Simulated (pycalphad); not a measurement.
All values are pycalphad results on the COST 507 light-alloy database (1999) (1 atm), not direct measurements. These are 1990s assessments: newer ones move some temperatures and phases. Phase fractions are per mole of atoms.

### Question
Give the equilibrium state of Al-8.98Li-0.54Cu (at.%) at 560 K.

### Answer
```
T = 560.00 K, P = 101325 Pa, N = 1 mol of atoms
G = -21661 J/mol, H = 3518 J/mol, S = 44.96 J/(mol K)  (SER reference)
chemical potentials (J/mol): Al -18382, Li -51253, Cu -79060
phase             fraction      x(Al)      x(Li)      x(Cu)
FCC_A1              0.8723     0.9573     0.0426   7.26e-05
ALLI                0.0792     0.5315     0.4685       none
ALCULI_T2           0.0485     0.5700     0.3200     0.1100
```

### Question
Give the equilibrium state of Al-8.98Li-0.54Cu (at.%) at 860 K.

### Answer
FCC_A1, fraction 0.989, with 8.9 Li, 0.47 Cu at.%; LIQUID, fraction 0.011, with 14.4 Li, 6.9 Cu at.%.

Database names, with the compositions (at.%) that they take in these runs: ALCULI_T2: Al 57 Li 32 Cu 11; ALLI: Al 53 Li 47. FCC_A1 is fcc. An entry "none" or "no" means that the model of the phase leaves that element out.
